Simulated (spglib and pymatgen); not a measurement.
# Na4H4PdPt: a form to analyse

```
Na4H4PdPt
1.0
    3.63865     0.00000     0.00000
    0.00000     3.63865     0.00000
    0.00000     0.00000    11.27552
Na H Pd Pt
4 4 1 1
Cartesian
  1.81933   1.81933   1.56493
  1.81933   1.81933   9.71059
  0.00000   0.00000   7.15432
  0.00000   0.00000   4.12120
  1.81933   1.81933   3.96481
  1.81933   1.81933   7.31071
  0.00000   0.00000   9.57607
  0.00000   0.00000   1.69945
  0.00000   0.00000   0.00000
  1.81933   1.81933   5.63776
```

**Question.** Compute the reciprocal basis b1, b2, b3 (a_i·b_j = 2π δ_ij).

**Answer.** rows in 1/Å:
```
1.7268  0.0000  0.0000
0.0000  1.7268  0.0000
0.0000  0.0000  0.5572
```

Zone volume 1.662 Å⁻³.

**Question.** Reduce the Γ-centred 10×10×4 Monkhorst–Pack mesh by symmetry and time reversal: how many points are left?

**Answer.** 63 of 400.

Coordinates from mp-1221165 of the Materials Project (computed, not measured). Analysis: spglib and pymatgen, 0.01 Å.
